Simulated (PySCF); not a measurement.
Gas-phase reaction: Ga(CH3)2NH2 + NH2 → GaNH2 + 5 H + CH3CN

Method: PySCF energies plus ideal-gas RRHO corrections (1 bar). † marks an energy on the PBE0/def2-TZVP geometry and frequencies; other levels use their own. MP2 freezes the core. 6-31G* has spherical d functions here. Open shells (unrestricted): NH2 (multiplicity 2), H (multiplicity 2); the rest are closed-shell singlets. B3LYP is the form with VWN-RPA correlation. Ga: all electrons, no relativistic terms. Ga(CH3)2NH2, GaNH2: computed as isolated molecules; such fragments, hydroxides, amides, oligomers or adducts are transient or little studied in the gas. MP2 isn't extrapolated to the basis-set limit.

```tsv
level	ΔH°(298 K), kJ
B3LYP/6-31G*	…
BLYP/def2-TZVP†	…
HF/6-31G*	…
MP2/def2-TZVPP†	1075
PBE/def2-SVP	1054
PBE0/def2-SVP†	…
r2SCAN/def2-TZVP†	1140
ωB97X-V/def2-TZVP†	1134
```

Q: Complete the blanks.

A: 
- B3LYP/6-31G*, ΔH°(298 K), kJ: 1089
- BLYP/def2-TZVP†, ΔH°(298 K), kJ: 1053
- HF/6-31G*, ΔH°(298 K), kJ: 883
- PBE0/def2-SVP†, ΔH°(298 K), kJ: 1097
